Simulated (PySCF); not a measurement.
Gas-phase reaction: 4 H + 3 H3SiCCH + 2 SiHCl3 = 3 (CH3)2SiCl2 + 2 Si

Method: PySCF energies plus ideal-gas RRHO corrections (1 bar). † marks an energy on the PBE0/def2-TZVP geometry and frequencies; other levels use their own. Open shells (unrestricted): H (multiplicity 2), Si (multiplicity 3); the rest are closed-shell singlets. Spin-orbit splitting is ignored; it lowers the true energy and changes the entropy of Si. B3LYP is the form with VWN-RPA correlation.

PBE/def2-SVP gives ΔH°(298 K) = -1109 kJ.

Task: What do B3LYP/def2-TZVP†, PBE0/def2-SVP†, LDA/def2-TZVP† give?

Result: B3LYP/def2-TZVP†: -1053 kJ; PBE0/def2-SVP†: -1182 kJ; LDA/def2-TZVP†: -1223 kJ. For scale, ΔH°(298 K) is -1109 kJ at this level, -1100 kJ at ωB97M-V/def2-TZVP†, and runs from -1223 to -787 kJ over the 19 levels computed († marks an energy on the PBE0/def2-TZVP geometry).
